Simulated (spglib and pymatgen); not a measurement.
# CeSI structure problem

```cif
data_Ce8I8S8
_chemical_formula_sum 'Ce8 S8 I8'
_space_group_name_H-M_alt 'Pbca'
_space_group_IT_number 61
_space_group_name_Hall '-P 2ac 2ab'
_cell_length_a 7.09926
_cell_length_b 14.53025
_cell_length_c 7.36134
_cell_angle_alpha 90.000
_cell_angle_beta 90.000
_cell_angle_gamma 90.000
loop_
_atom_site_label
_atom_site_type_symbol
_atom_site_symmetry_multiplicity
_atom_site_Wyckoff_symbol
_atom_site_fract_x
_atom_site_fract_y
_atom_site_fract_z
_atom_site_occupancy
Ce1 Ce 8 c 0.24209 0.08293 0.46818 1
S1 S 8 c 0.00029 0.47681 0.25804 1
I1 I 8 c 0.32551 0.20086 0.09828 1
```

Q: List the strongest reflections for Cu Kα1 radiation (λ = 1.54056 Å).

A: Simulated powder pattern, Cu Kα1, λ = 1.54056 Å (kinematic, ideal powder, no thermal factors, no anomalous dispersion; the 30 strongest lines at most, above 1 %, up to 2θ = 90°):

```json
[
 {"2θ (°)": "17.13", "I/Imax (%)": "15", "hkl": "(021)"},
 {"2θ (°)": "21.24", "I/Imax (%)": "23", "hkl": "(121)"},
 {"2θ (°)": "24.16", "I/Imax (%)": "19", "hkl": "(002)"},
 {"2θ (°)": "25.07", "I/Imax (%)": "30", "hkl": "(200)"},
 {"2θ (°)": "25.31", "I/Imax (%)": "5.8", "hkl": "(131)"},
 {"2θ (°)": "25.82", "I/Imax (%)": "15", "hkl": "(210)"},
 {"2θ (°)": "27.36", "I/Imax (%)": "6.5", "hkl": "(041)"},
 {"2θ (°)": "27.96", "I/Imax (%)": "8.5", "hkl": "(112)"},
 {"2θ (°)": "29.96", "I/Imax (%)": "32", "hkl": "(122)"},
 {"2θ (°)": "30.16", "I/Imax (%)": "100", "hkl": "(141)"},
 {"2θ (°)": "30.52", "I/Imax (%)": "7.8", "hkl": "(221)"},
 {"2θ (°)": "31.21", "I/Imax (%)": "6.3", "hkl": "(230)"},
 {"2θ (°)": "35.09", "I/Imax (%)": "27", "hkl": "(202)"},
 {"2θ (°)": "36.97", "I/Imax (%)": "5.2", "hkl": "(142)"},
 {"2θ (°)": "37.27", "I/Imax (%)": "7.7", "hkl": "(222)"},
 {"2θ (°)": "38.70", "I/Imax (%)": "13", "hkl": "(023)"},
 {"2θ (°)": "40.81", "I/Imax (%)": "14", "hkl": "(123)"},
 {"2θ (°)": "41.22", "I/Imax (%)": "7.5", "hkl": "(161)"},
 {"2θ (°)": "41.95", "I/Imax (%)": "11", "hkl": "(321)"},
 {"2θ (°)": "44.31", "I/Imax (%)": "5.3", "hkl": "(331)"},
 {"2θ (°)": "44.76", "I/Imax (%)": "7.4", "hkl": "(062)"},
 {"2θ (°)": "45.29", "I/Imax (%)": "7.3", "hkl": "(260)"},
 {"2θ (°)": "45.98", "I/Imax (%)": "9.9", "hkl": "(312)"},
 {"2θ (°)": "46.67", "I/Imax (%)": "6.9", "hkl": "(223)"},
 {"2θ (°)": "47.45", "I/Imax (%)": "12", "hkl": "(341)"},
 {"2θ (°)": "51.16", "I/Imax (%)": "6.8", "hkl": "(024)"},
 {"2θ (°)": "51.98", "I/Imax (%)": "5.1", "hkl": "(262)"},
 {"2θ (°)": "52.87", "I/Imax (%)": "5.6", "hkl": "(124)"},
 {"2θ (°)": "66.01", "I/Imax (%)": "6.9", "hkl": "(125)+(381)"},
 {"2θ (°)": "68.47", "I/Imax (%)": "5.5", "hkl": "(521)"}
]
```

Structure: Materials Project mp-680698, relaxed with DFT. Worked out with spglib and pymatgen to 0.01 Å.
